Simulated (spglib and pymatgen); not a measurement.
## La$_{5}$Sb$_{3}$Br structure problem

This cell was written in a non-standard basis with a shifted origin.

```xyz
18
Lattice="-14.5048 8.3743 -6.8194 4.8349 -8.3743 0.0000 0.0000 0.0000 6.8194" Properties=species:S:1:pos:R:3 pbc="T T T"
Br    -4.0144    -1.7876     1.7158
Br    -4.0144    -1.7876    -1.6939
La    -8.8493     1.0038    -1.6939
La     0.8206    -4.5791     5.1256
La    -1.3522    -1.7876     3.4207
La   -11.5116     6.5868     0.0110
La     0.8206    -4.5791     1.7158
La    -8.8493     1.0038    -5.1036
La   -10.1805     4.2812    -3.3987
La    -2.6833     0.5180     0.0110
La    -7.5183     4.2812     0.0110
La    -5.3455     0.5180    -3.3987
Sb   -10.6993     3.3826     0.0110
Sb    -0.3146    -1.7876     0.0110
Sb    -6.9994     3.3826    -3.3987
Sb     2.6704    -6.9577     3.4207
Sb    -5.8644     1.4166     0.0110
Sb   -12.5492     6.5868    -3.3987
```

Task: What is the symmetry of this crystal? Give space group, standard cell and sites.

Result: Hexagonal, point group 6/mmm, Pearson symbol hP18; the primitive cell holds 18 atoms. Sites, in one of the equivalent choices of origin:

Space group P6₃/mcm (No. 193); a = 9.6699 Å, b = 9.6699 Å, c = 6.8194 Å, α = 90.00°, β = 90.00°, γ = 120.00°

```tsv
atom	site	symmetry	x	y	z
La	6g	m2m	0.2753	0.2753	0.7500
La	4d	3.2	0.3333	0.6667	0.0000
Sb	6g	m2m	0.3826	0.3826	0.2500
Br	2b	-3.m	0.0000	0.0000	0.0000
```

Coordinates from mp-29684 of the Materials Project (computed, not measured). (spglib and pymatgen; tolerance 0.01 Å.)
